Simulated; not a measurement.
Related cells compared by their lattice constants.

Cell A: Sr2Cu(OF)2 (I4/mmm), 7 atoms in the cell; this is a cell whose start was taken from, or built on, an entry of a structure database, and that this text hasn't matched to a measured one; spin state with PBE: run without spin, k-point mesh 10×10×10 on the run's own vectors.
```yaml
crystal:
  lattice:
    - [0.00000, -3.99978, 0.00000]
    - [3.99978, 0.00000, 0.00000]
    - [-1.99989, 1.99989, 6.47947]
  atoms:
    - { symbol: Sr, position: [0.63454, 0.63454, 0.26908] }
    - { symbol: Sr, position: [0.36546, 0.36546, 0.73092] }
    - { symbol: Cu, position: [0.00000, 0.00000, 0.00000] }
    - { symbol: O, position: [0.00000, 0.50000, 0.00000] }
    - { symbol: O, position: [0.50000, 0.00000, 0.00000] }
    - { symbol: F, position: [0.75000, 0.25000, 0.50000] }
    - { symbol: F, position: [0.25000, 0.75000, 0.50000] }
```

Cell B: Sr2Cu(OF)2 (I4/mmm), 7 atoms in the cell; this is a structure built by hand that this text hasn't matched to a measured one; metallic (partly filled levels) with PBE; spin state with PBE: run without spin, k-point mesh 10×10×10 on the run's own vectors.
```yaml
crystal:
  lattice:
    - [0.00000, -3.87497, 0.00000]
    - [3.87497, 0.00000, 0.00000]
    - [-1.93749, 1.93749, 6.81703]
  atoms:
    - { symbol: Cu, position: [0.00000, 0.00000, 0.00000] }
    - { symbol: O, position: [0.50000, 0.00000, 0.00000] }
    - { symbol: O, position: [0.00000, 0.50000, 0.00000] }
    - { symbol: F, position: [0.19144, 0.19144, 0.38287] }
    - { symbol: F, position: [0.80856, 0.80856, 0.61713] }
    - { symbol: Sr, position: [0.37354, 0.37354, 0.74708] }
    - { symbol: Sr, position: [0.62646, 0.62646, 0.25292] }
```

Plane-wave PAW calculations with the program, its default PAW set. Each column's cells are at rest at that level. Cells are local rest points, mostly with their start's symmetry. No Hubbard U is applied. The meshes named are those of the closing points. Distinct lengths of the conventional cell; for sheets those of the run's cell.

Values (Å):

```json
[
 {"cell": "A", "PBE": "4.000, 12.959"},
 {"cell": "B", "PBE": "3.875, 13.634"}
]
```

With PBE the first length of A exceeds that of B by 0.125 Å.
